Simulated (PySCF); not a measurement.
Gas-phase reaction: GaH3 + C2H4 ⇌ GaH(CH3)2

Computed with PySCF and rigid-rotor harmonic-oscillator thermochemistry at 1 bar. † marks an energy on the PBE0/def2-TZVP geometry and frequencies; other levels use their own. MP2 freezes the core. 6-31G* has spherical d functions here. All species are closed-shell singlets. Ga: all electrons, no relativistic terms. Methyl groups turn as free rotors in GaH(CH3)2. GaH3, GaH(CH3)2: computed as isolated molecules; such fragments, hydroxides, amides, oligomers or adducts are transient or little studied in the gas. MP2 isn't extrapolated to the basis-set limit; its ΔH°(298 K) is -161.4 kJ in def2-SVP and -177.4 kJ in def2-TZVPP. The harmonic model lacks anharmonicity and excited electronic states, which grow with temperature; levels with a mode under 35 cm⁻¹ are left out.

ΔH° and ΔS° at 298 K: HF/6-31G* -127 kJ, -119 J/K; HF/def2-TZVP† -118 kJ, -118 J/K; MP2/def2-SVP† -161 kJ, -118 J/K; MP2/def2-TZVPP† -177 kJ, -118 J/K.

Question: With the heat capacities included, give log10 K (1 bar) at 500, 800, 1000, 1400, 1600 K from HF/6-31G*, HF/def2-TZVP†, MP2/def2-SVP†, MP2/def2-TZVPP†.

Answer: 
| T (K) | HF/6-31G* | HF/def2-TZVP† | MP2/def2-SVP† | MP2/def2-TZVPP† |
|---|---|---|---|---|
| 500 | 7.1 | 6.2 | 10.7 | 12.4 |
| 800 | 2.1 | 1.6 | 4.5 | 5.5 |
| 1000 | 0.5 | 0.1 | 2.4 | 3.2 |
| 1400 | -1.4 | -1.6 | 0.0 | 0.6 |
| 1600 | -2.0 | -2.1 | -0.7 | -0.2 |
